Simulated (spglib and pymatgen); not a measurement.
# Sr3(FeO3)2: a form to analyse

A powder of Sr$_{3}$(FeO$_{3}$)$_{2}$ is tetragonal.

Simulated powder pattern, Ag Kα, λ = 0.560885 Å (kinematic, ideal powder, no thermal factors, no anomalous dispersion; the 18 strongest lines at most, above 1 %, up to 2θ = 30°):

| 2θ (°) | I/Imax (%) |
|---|---|
| 8.42 | 6.4 |
| 11.54 | 100 |
| 11.70 | 59 |
| 13.99 | 10 |
| 15.19 | 25 |
| 16.12 | 11 |
| 16.57 | 42 |
| 16.71 | 7.4 |
| 19.60 | 6.2 |
| 19.96 | 14 |
| 20.24 | 43 |
| 23.20 | 14 |
| 23.52 | 14 |
| 25.60 | 6.0 |
| 26.27 | 9.7 |
| 26.34 | 12 |
| 28.12 | 7.2 |
| 28.64 | 6.5 |

**Question.** What lattice and cell parameters give these lines?

**Answer.** Centring I, a = b = 3.892 Å, c = 20.004 Å, α = β = γ = 90.00°. Lines: 8.42° (101), 11.54° (105), 11.70° (110), 13.99° (107), 15.19° (116), 16.12° (0 0 10), 16.57° (200), 16.71° (109), 19.60° (1 0 11), 19.96° (1 1 10), 20.24° (215), 23.20° (2 0 10), 23.52° (220), 25.60° (2 0 12), 26.27° (305), 26.34° (310), 28.12° (316), 28.64° (2 2 10). The structure behind the pattern has space group I4/mmm (No. 139); the lines alone need not fix it.

Structure: Materials Project mp-18924, relaxed with DFT. (spglib and pymatgen; tolerance 0.01 Å.)
